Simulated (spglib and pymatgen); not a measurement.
Space group P4/nmm, origin choice 1 (No. 129); a = 4.0812 Å, b = 4.0812 Å, c = 7.9279 Å, α = 90.00°, β = 90.00°, γ = 90.00°

```tsv
atom	site	symmetry	x	y	z
Sm	2c	4mm	0.0000	0.5000	0.3481
Ti	2a	-4m2	0.0000	0.0000	0.0000
Ge	2c	4mm	0.5000	0.0000	0.2323
```

All Ti atoms are moved by 0.15 Å along [001], the rest is kept.

Problem. Give the symmetry of the changed crystal and its independent sites.

Solution. Tetragonal, point group 4mm (order 8, from 16), Pearson symbol tP6. Sites in one of the equivalent settings:

Space group P4mm (No. 99); a = b = 4.0812 Å, c = 7.9279 Å, α = β = γ = 90.00°

| atom | site | symmetry | x | y | z |
|---|---|---|---|---|---|
| Sm | 1a | 4mm | 0.0000 | 0.0000 | 0.3481 |
| Sm | 1b | 4mm | 0.5000 | 0.5000 | 0.6519 |
| Ti | 2c | 2mm. | 0.0000 | 0.5000 | 0.0189 |
| Ge | 1b | 4mm | 0.5000 | 0.5000 | 0.2323 |
| Ge | 1a | 4mm | 0.0000 | 0.0000 | 0.7677 |

Structure: Materials Project mp-5919, relaxed with DFT. By spglib and pymatgen, symprec 0.01 Å.
